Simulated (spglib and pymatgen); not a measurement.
# TbGa₃Ru: one structure

Space group Pm-3m (No. 221); a = 6.3918 Å, b = 6.3918 Å, c = 6.3918 Å, α = 90.00°, β = 90.00°, γ = 90.00°

```csv
atom,site,symmetry,x,y,z
Tb,3c,4/mm.m,0.0000,0.5000,0.5000
Ga,1b,m-3m,0.5000,0.5000,0.5000
Ga,8g,.3m,0.2085,0.2085,0.2085
Ru,3d,4/mm.m,0.0000,0.0000,0.5000
```

Task: Which reflections appear in the electron diffraction pattern down [010]?

Result: one of each Friedel pair, out to 0.49 1/Å (kinematic intensities, thin crystal, no double diffraction; above 0.5 % of the strongest):

| hkl | g (1/Å) | d (Å) | I (%) |
|---|---|---|---|
| 101 | 0.221 | 4.520 | 2.6 |
| 1 0 -1 | 0.221 | 4.520 | 2.6 |
| 200 | 0.313 | 3.196 | 8.6 |
| 002 | 0.313 | 3.196 | 8.6 |
| 201 | 0.350 | 2.858 | 5.0 |
| 2 0 -1 | 0.350 | 2.858 | 5.0 |
| 102 | 0.350 | 2.858 | 5.0 |
| 1 0 -2 | 0.350 | 2.858 | 5.0 |
| 202 | 0.443 | 2.260 | 100 |
| 2 0 -2 | 0.443 | 2.260 | 100 |
| 300 | 0.469 | 2.131 | 15 |
| 003 | 0.469 | 2.131 | 15 |
| 301 | 0.495 | 2.021 | 4.1 |
| 3 0 -1 | 0.495 | 2.021 | 4.1 |
| 103 | 0.495 | 2.021 | 4.1 |
| 1 0 -3 | 0.495 | 2.021 | 4.1 |

Structure: Materials Project mp-1104461, relaxed with DFT. Worked out with spglib and pymatgen to 0.01 Å.
